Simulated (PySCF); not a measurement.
Gas-phase reaction: 2 HOBr = Br₂ + 2 O + 2 H

Computed with PySCF (xtb for GFN2) and rigid-rotor harmonic-oscillator thermochemistry at 1 bar. † marks an energy on the PBE0/def2-TZVP geometry and frequencies; other levels use their own. Open shells (unrestricted): O (multiplicity 3, electronic degeneracy 9), H (multiplicity 2); the rest are closed-shell singlets. GFN2 has no spin-polarisation term. Spin-orbit splitting is ignored; it lowers the true energy and changes the entropy of O. B3LYP is the form with VWN-RPA correlation. Br: all electrons, no relativistic terms. The harmonic model lacks anharmonicity and excited electronic states, which grow with temperature; levels with a mode under 35 cm⁻¹ are left out.

```csv
level,"ΔE electronic, kJ","ΔH°(298 K), kJ","ΔS°(298 K), J/K","ΔG°(1200 K), kJ"
B3LYP/def2-TZVP†,1120,1067,303,677
GFN2-xTB,1907,1860,304,1470
M06-2X/def2-TZVP†,1120,1068,303,677
PBE/def2-SVP,1165,1116,302,728
PBE0/def2-QZVP†,1112,1060,303,669
PBE0/def2-SVP†,1078,1026,303,635
PBE0/def2-TZVP,1100,1048,303,657
r2SCAN/def2-TZVP†,1124,1072,303,681
LDA/def2-TZVP†,1404,1352,303,961
ωB97M-V/def2-TZVP†,1131,1078,303,688
ωB97X-V/def2-TZVP†,1125,1073,303,682
```
ΔH° is lowest at PBE0/def2-SVP† and highest at GFN2-xTB. No reference value is set beside these.
